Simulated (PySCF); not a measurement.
Octachlorotrisilane, SMILES Cl[Si](Cl)(Cl)[Si](Cl)(Cl)[Si](Cl)(Cl)Cl (Cl8Si3) at its PBE0/def2-SVP optimised geometry (Å):

```
11

Cl     1.3605    -0.9688     0.0000
Si    -0.6897    -0.9688     0.0000
Cl    -1.3605     0.9688     0.0000
Cl    -1.3739    -1.9306     1.6737
Si    -1.4675    -2.0546    -1.9242
Cl    -3.5286    -2.0645    -1.8575
Cl    -0.7472    -3.9867    -1.8980
Si    -0.8158    -1.0727    -3.9481
Cl     1.2319    -1.0229    -4.0429
Cl    -1.5488    -2.1572    -5.5232
Cl    -1.5392     0.8435    -4.0405
```

Calculation: PBE0/def2-TZVP in PySCF.

Map of the Laplacian of the electron density (e/bohr⁵) on the plane z = 1.0 Å:

```
|7777777777777777777777777777777|
|7777777777777777777777777777777|
|7777777777777777777777777777777|
|7777777788887777777777777777777|
|7777788888888877777777777777777|
|7777888888888888777777777777777|
|7778888888888888777777777777777|
|7788888888888888877777777777777|
|7788888999998888887777777777777|
|7788888999999888887777777777777|
|7888889999999888888777777777777|
|7888889999999888888888877777777|
|7888889999999888888888888777777|
|7788888999999888888888888887777|
|7788888999998888888888888888777|
|7788888889988888888888888888777|
|7788888888888888888999988888877|
|7788888888888888889999998888877|
|7788888899888888899999999888877|
|7888888999888888899999999888877|
|7888889998777888899999999888877|
|7888899986567888899999998888877|
|7888899851158998888999998888877|
|7888899720058998888888888888777|
|7888899831269998888888888888777|
|7888899975699988888888888887777|
|7888889999999988888888888877777|
|7888888999999888888888887777777|
|7788888889988888888777777777777|
|7778888888888888877777777777777|
|7777888888888888777777777777777|
```
Scale: ten equal steps from -0.485 (start of '0') to 0.124 (end of '9'), in the order '0123456789'; x runs from -3.50 to 3.50, y from -3.50 (bottom) to 3.50 (top).
